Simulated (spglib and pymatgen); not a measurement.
Film: LaNiGe3, I4mm (No. 107), a = b = 4.4021 Å, c = 9.6821 Å, α = β = γ = 90.00°.

Substrate: Ge, Fd-3m, origin choice 1 (No. 227), a = b = c = 5.6749 Å, α = β = γ = 90.00°; face (110).

Q: Find a small coincidence cell for low-index faces of LaNiGe3 on Ge (110), and its misfit.

A: This is not unique; one that fits is lattice matching after Zur and McGill, cells up to 250 Å², about 3 % in length and 1 % in angle, strain as put on the film; geometry alone, chemistry at the interface ignored.

```csv
film face,film meshes,substrate meshes,area (Å²),side 1 (Å),side 2 (Å),angle (°),strain 1 (%),strain 2 (%)
(001),none,–,–,–,–,–,–,–
(100),none,–,–,–,–,–,–,–
(110),7,9,204.9,5.67,36.11,90.0,-1.4,-1.5
(101),7,7,159.4,5.67,28.09,90.0,-1.4,-1.3
```

Ge: The structure is the DFT-relaxed one (GGA, GGA+U or r2SCAN) of Materials Project entry mp-32.

The structure is the DFT-relaxed one (GGA, GGA+U or r2SCAN) of Materials Project entry mp-1207245. Analysis: spglib and pymatgen, 0.01 Å.
